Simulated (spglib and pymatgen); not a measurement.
```cif
data_Cu4Dy4Pb4Se12
_chemical_formula_sum 'Dy4 Cu4 Pb4 Se12'
_space_group_name_H-M_alt 'Pnma'
_space_group_IT_number 62
_space_group_name_Hall '-P 2ac 2n'
_cell_length_a 10.60763
_cell_length_b 4.06241
_cell_length_c 13.62858
_cell_angle_alpha 90.000
_cell_angle_beta 90.000
_cell_angle_gamma 90.000
loop_
_space_group_symop_operation_xyz
  'x, y, z'
  '-x, -y, -z'
  '-x+1/2, -y, z+1/2'
  'x+1/2, y, -z+1/2'
  'x+1/2, -y+1/2, -z+1/2'
  '-x+1/2, y+1/2, z+1/2'
  '-x, y+1/2, -z'
  'x, -y+1/2, z'
loop_
_atom_site_label
_atom_site_type_symbol
_atom_site_symmetry_multiplicity
_atom_site_Wyckoff_symbol
_atom_site_fract_x
_atom_site_fract_y
_atom_site_fract_z
_atom_site_occupancy
Dy1 Dy 4 c 0.01427 0.25000 0.24235 1
Cu1 Cu 4 c 0.24105 0.25000 0.72262 1
Pb1 Pb 4 c 0.27471 0.25000 0.00493 1
Se1 Se 4 c 0.26039 0.25000 0.33050 1
Se2 Se 4 c 0.05085 0.25000 0.61566 1
Se3 Se 4 c 0.08380 0.75000 0.10575 1
```

### Question
Which lines does a powder of this crystal give with Cu Kα radiation (λ = 1.54184 Å)?

### Answer
Simulated powder pattern, Cu Kα, λ = 1.54184 Å (kinematic, ideal powder, no thermal factors, no anomalous dispersion; the 30 strongest lines at most, above 1 %, up to 2θ = 90°):

```
2θ (°)  d (Å)  I/Imax (%)          hkl
------  -----  ----------  -----------
21.23   4.185          53        (202)
24.35   3.655          15        (111)
26.15   3.407          17        (004)
28.44   3.138          24  (302)+(211)
29.50   3.028          23        (013)
30.67   2.915         9.2        (212)
30.70   2.912         100        (113)
31.20   2.867         9.5        (204)
33.80   2.652          33        (400)
34.09   2.630          66        (213)
34.26   2.617          37        (311)
39.17   2.300          23        (313)
40.76   2.214          11        (115)
41.19   2.192          11        (411)
43.23   2.093          20        (404)
43.33   2.088          32        (206)
43.47   2.082          24        (215)
44.61   2.031          35        (020)
49.91   1.827          12        (222)
52.68   1.738          17        (513)
52.85   1.732         9.1        (117)
53.81   1.704         8.2        (008)
57.12   1.613          15        (420)
58.53   1.577         8.2        (612)
58.71   1.573         8.2        (317)
63.86   1.458          13        (424)
63.94   1.456          20        (226)
73.52   1.288         8.3        (133)
75.41   1.261          13  (233)+(810)
76.46   1.246         7.6        (617)
```

The structure is the DFT-relaxed one (GGA, GGA+U or r2SCAN) of Materials Project entry mp-601257. Analysis: spglib and pymatgen, 0.01 Å.
